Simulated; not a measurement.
A self-consistent single point of Y3Tc (P1, 4 atoms in the cell) with the unnamed code.

Level of theory: PBE-D3BJ (plane waves, PAW; the unnamed code).

```
CELL_PARAMETERS angstrom
     -2.36675     2.36675     5.27181
      2.36675    -2.36675     5.27181
      2.36675     2.36675    -5.27181
ATOMIC_POSITIONS crystal
  Y  0.49714 0.49536 0.99498
  Y  0.75095 0.25122 0.49874
  Y  0.25424 0.75421 0.50884
  Tc 0.99767 0.99920 0.99743
```

Reference input (self-consistent single point, DFT, PBE, plane waves, default PAW files): kpoints.mp_grid.grid = 5 5 7; kpoints.mp_grid.shift = 0.5 0.5 0.5; hamiltonian.xc = pbe; hamiltonian.pseudopotentials = {kind: paw} (the program's default PAW files); scf.occupations.method = gaussian; scf.occupations.width = 0.05 eV. This run's input differs from it in these lines:

```diff
@@ -16,2 +16,3 @@
   xc: pbe
+  dispersion: d3bj
   pseudopotentials:
```

Log, with long lists cut:

```
SCF iter   1: F=—  HF=-16945.023410 eV  |F-HF|=—  |Δ(HF+E_count)|=         —  Δρ=8.52e-2  dr2=2.25e1  ethr=3.10e-3  ⟨swp⟩=4.5  Hψ=8835  notcnv=0
all-band conjugate gradients solve this SCF's bands
preconditioner: auto → Kerker (q_TF=auto, 2.348 Å⁻¹)
SCF iter   2: F=—  HF=-16943.808364 eV  |F-HF|=—  |Δ(HF+E_count)|=    1.22e0  Δρ=1.89e-2  dr2=5.84e-1  ethr=3.10e-3  ⟨swp⟩=2.6  Hψ=4265  notcnv=0  defer=13
   [... lines left out ...]
SCF 1 converged in 9 iterations: F = -16943.748477 eV  dr2 = 7.92e-9
Free energy (F): -16943.748477 eV
Internal energy: -16943.741131 eV  (E = F + TS)
E sigma→0 (E₀):  -16943.744804 eV
Entropy (-TS):   -0.007346 eV (-1.837 meV/atom)
Fermi energy:    10.267823 eV
--- Forces (eV/Å), atoms counted from 1 ---
  atom   1  Y      0.03689411     0.03015711     0.11010315
  atom   2  Y      0.07581467     0.07662761    -0.01936377
  atom   3  Y     -0.13011935    -0.11737429    -0.01420781
  atom   4  Tc     0.01741158     0.01059064    -0.07653044
--- Stress (GPa, compression-positive) ---
       -9.641083      -0.065897       0.128607
       -0.065897      -9.332705      -0.167730
        0.128607      -0.167730     -10.166904
  P = ⅓ Tr σ = -9.7136 GPa (-97.136 kbar)
  The stress holds the Pulay correction. Without it, at fixed plane waves, as pw.x and ABINIT print it: P = -9.7160 GPa
```

The run converged in 9 iterations. Against the reference run the pressure goes from -7.75 to -9.71 GPa and the largest force stays at 0.176 eV/Å.

The starting cell was generated: these elements placed on a structure prototype, without a prior relaxation; it need not be a known phase or ordering of this composition. Its atoms were displaced at random. Spin polarisation is off. With a pressure of about -10 GPa the cell is away from its equilibrium volume at this level. The unnamed code's pressure includes its estimate of the finite-basis (Pulay) stress.

Cost on one core of a shared machine: roughly 30 s.

Keys are those of the unnamed code.
